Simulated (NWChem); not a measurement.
# CH$_{4}$Cl$_{2}$OSi; SMILES C[Si](Cl)(Cl)O

```xyz
9

C      1.5755     0.0007     1.3314
Si     0.3534     0.0000    -0.0485
O      1.1671    -0.0003    -1.4787
Cl    -0.8789     1.6549     0.0577
Cl    -0.8786    -1.6550     0.0582
H      2.2116    -0.8950     1.2717
H      1.0609     0.0046     2.3030
H      2.2155     0.8934     1.2668
H      0.6521    -0.0030    -2.2917
```
Atoms are numbered in this order, from 1.

All runs: NWChem. Geometry: optimised at PBE0/def2-SVP.

For level B3LYP/def2-SVP:

```
Quantity                     Value
---------------------------  -----
highest occupied level (eV)  -8.42
orbital gap (eV)              9.22
```

How do the values read with level revPBE/def2-SVP instead?

The highest occupied level (eV) is -7.22. The orbital gap (eV) is 7.43.
